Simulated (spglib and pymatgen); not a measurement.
```cif
data_Al64Pd28Zr24
_chemical_formula_sum 'Zr24 Al64 Pd28'
_space_group_name_H-M_alt 'Fm-3m'
_space_group_IT_number 225
_space_group_name_Hall '-F 4 2 3'
_cell_length_a 12.44321
_cell_length_b 12.44321
_cell_length_c 12.44321
_cell_angle_alpha 90.000
_cell_angle_beta 90.000
_cell_angle_gamma 90.000
loop_
_atom_site_label
_atom_site_type_symbol
_atom_site_symmetry_multiplicity
_atom_site_Wyckoff_symbol
_atom_site_fract_x
_atom_site_fract_y
_atom_site_fract_z
_atom_site_occupancy
Zr1 Zr 24 e 0.00000 0.00000 0.31309 1
Al1 Al 32 f 0.12053 0.12053 0.12053 1
Al2 Al 32 f 0.33430 0.33430 0.33430 1
Pd1 Pd 4 a 0.00000 0.00000 0.00000 1
Pd2 Pd 24 d 0.00000 0.25000 0.25000 1
```

Question: Decompose the zone-centre vibrations into irreducible representations and say which are IR or Raman active.

Answer: Point group m-3m, 29 atoms in the primitive cell, 87 modes. Γ = 3A1g + 3Eg + 3T1g + 5T2g + 3A2u + 3Eu + 10T1u + 5T2u. Acoustic: T1u. IR active: 9T1u. Raman active: 3A1g + 3Eg + 5T2g. Silent: 3T1g + 3A2u + 3Eu + 5T2u. (Labels as in phonopy's character tables, standard setting.)

Coordinates from mp-1193840 of the Materials Project (computed, not measured). (spglib and pymatgen; tolerance 0.01 Å.)
